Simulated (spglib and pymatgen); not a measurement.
Space group P2₁/m (No. 11); a = 10.109 Å, b = 3.527 Å, c = 10.750 Å, α = γ = 90.00°, β = 108.15°

```csv
atom,site,symmetry,x,y,z
Ta,2e,m,0.0458,0.2500,0.3324
Ta,2e,m,0.3736,0.2500,0.8092
Se,2e,m,0.1180,0.2500,0.6015
Se,2e,m,0.2531,0.7500,0.3938
Se,2e,m,0.4279,0.2500,0.0821
Se,2e,m,0.7966,0.2500,0.1337
Se,2e,m,0.0745,0.7500,0.1631
Se,2e,m,0.5835,0.2500,0.3572
```

Which lines does a powder of this crystal give with Cu Kα radiation (λ = 1.54184 Å)?

Simulated powder pattern, Cu Kα, λ = 1.54184 Å (kinematic, ideal powder, no thermal factors, no anomalous dispersion; the 30 strongest lines at most, above 1 %, up to 2θ = 90°):

```csv
2θ (°),I/Imax (%),hkl
10.49,100,(-1 0 1)
16.93,17,(-1 0 2)
17.36,24,(002)
17.79,28,(-2 0 1)
18.47,10,(200)
22.78,22,(201)
24.87,10,(-1 0 3)
31.06,67,(-2 1 1)
33.12,37,(-2 1 2)
34.27,8.3,(211)
35.14,20,(004)
36.80,13,(203)
37.28,23,(-2 1 3)
37.51,12,(302)
37.59,9.0,(-3 0 4)
37.95,23,(310)
37.98,13,(-3 1 2)
42.34,9.1,(-2 0 5)
43.03,10,(-2 1 4)
43.77,36,(014)
44.18,19,(-4 1 1)
45.16,29,(213)
45.23,13,(-5 0 1)
45.76,13,(312)
45.83,13,(-3 1 4)
46.66,10,(-4 1 3)
48.70,15,(-4 0 5)
51.85,24,(020)
68.49,8.6,(513)
73.87,8.9,(-4 2 5)
```

The structure is the DFT-relaxed one (GGA, GGA+U or r2SCAN) of Materials Project entry mp-29652. Analysis: spglib and pymatgen, 0.01 Å.
